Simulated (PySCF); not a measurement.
Al2(mu-Cl)2(H)4 (Al2Cl2H4), SMILES [AlH2][Cl].[Cl][AlH2] (of the two monomers; the molecule is their bridged dimer), neutral, multiplicity 1. Atoms are numbered in the order given.

```xyz
8

Al     0.0000     0.0000     1.6427
Al     0.0000     0.0000    -1.6427
Cl     0.0000     1.6366     0.0000
H      1.4169     0.0000     2.3333
H     -1.4169     0.0000     2.3333
Cl     0.0000    -1.6366     0.0000
H      1.4169     0.0000    -2.3333
H     -1.4169     0.0000    -2.3333
```

Coordinates come from a PBE0-D3(BJ)/def2-SVP optimisation. The isomer is the one that the SMILES or the coordinates give; other isomers of the formula were not compared.

Method: HF/def2-TZVP run with PySCF.

ESP charges are fitted to the potential on shells at 1.4 to 2.0 van der Waals radii. Atomic charges (e):

| atom | ESP fit | IAO | Mulliken | Löwdin |
|---|---|---|---|---|
| Al1 | 0.73 | … | 0.59 | -0.23 |
| Al2 | 0.73 | … | 0.59 | -0.23 |
| Cl3 | -0.21 | … | -0.31 | 0.49 |
| H4 | -0.26 | … | -0.14 | -0.13 |
| H5 | -0.26 | … | -0.14 | -0.13 |
| Cl6 | -0.21 | … | -0.31 | 0.49 |
| H7 | -0.26 | … | -0.14 | -0.13 |
| H8 | -0.26 | … | -0.14 | -0.13 |

Problem. Complete the blanks. (An estimate is asked for; the answer gives what the named calculation found.)

Solution. 
- Al1, IAO: 0.81
- Al2, IAO: 0.81
- Cl3, IAO: -0.31
- H4, IAO: -0.25
- H5, IAO: -0.25
- Cl6, IAO: -0.31
- H7, IAO: -0.25
- H8, IAO: -0.25
